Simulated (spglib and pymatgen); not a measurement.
**Ti$_{6}$Sn$_{5}$ in Immm**

Space group Immm (No. 71); a = 5.7028 Å, b = 9.0889 Å, c = 16.6049 Å, α = 90.00°, β = 90.00°, γ = 90.00°

```tsv
atom	site	symmetry	x	y	z
Ti	4i	mm2	0.0000	0.0000	0.1572
Ti	8l	m..	0.0000	0.2719	0.4134
Ti	4f	2mm	0.2344	0.0000	0.5000
Ti	8k	-1	0.2500	0.2500	0.2500
Sn	8l	m..	0.0000	0.3071	0.1048
Sn	4j	mm2	0.5000	0.0000	0.2074
Sn	4i	mm2	0.0000	0.0000	0.3305
Sn	4e	2mm	0.2458	0.0000	0.0000
```

**Question.** Generate every atomic position in the conventional cell.

**Answer.** 44 atoms, in fractional coordinates:

```csv
atom,x,y,z
Ti,0.0000,0.0000,0.1572
Ti,0.0000,0.0000,0.8428
Ti,0.5000,0.5000,0.3428
Ti,0.5000,0.5000,0.6572
Ti,0.0000,0.2719,0.4134
Ti,0.0000,0.2719,0.5866
Ti,0.0000,0.7281,0.4134
Ti,0.0000,0.7281,0.5866
Ti,0.5000,0.2281,0.0866
Ti,0.5000,0.2281,0.9134
Ti,0.5000,0.7719,0.0866
Ti,0.5000,0.7719,0.9134
Ti,0.2344,0.0000,0.5000
Ti,0.2656,0.5000,0.0000
Ti,0.7344,0.5000,0.0000
Ti,0.7656,0.0000,0.5000
Ti,0.2500,0.2500,0.2500
Ti,0.2500,0.2500,0.7500
Ti,0.2500,0.7500,0.2500
Ti,0.2500,0.7500,0.7500
Ti,0.7500,0.2500,0.2500
Ti,0.7500,0.2500,0.7500
Ti,0.7500,0.7500,0.2500
Ti,0.7500,0.7500,0.7500
Sn,0.0000,0.3071,0.1048
Sn,0.0000,0.3071,0.8952
Sn,0.0000,0.6929,0.1048
Sn,0.0000,0.6929,0.8952
Sn,0.5000,0.1929,0.3952
Sn,0.5000,0.1929,0.6048
Sn,0.5000,0.8071,0.3952
Sn,0.5000,0.8071,0.6048
Sn,0.0000,0.5000,0.2926
Sn,0.0000,0.5000,0.7074
Sn,0.5000,0.0000,0.2074
Sn,0.5000,0.0000,0.7926
Sn,0.0000,0.0000,0.3305
Sn,0.0000,0.0000,0.6695
Sn,0.5000,0.5000,0.1695
Sn,0.5000,0.5000,0.8305
Sn,0.2458,0.0000,0.0000
Sn,0.2542,0.5000,0.5000
Sn,0.7458,0.5000,0.5000
Sn,0.7542,0.0000,0.0000
```

Structure: Materials Project mp-568232, relaxed with DFT. Worked out with spglib and pymatgen to 0.01 Å.
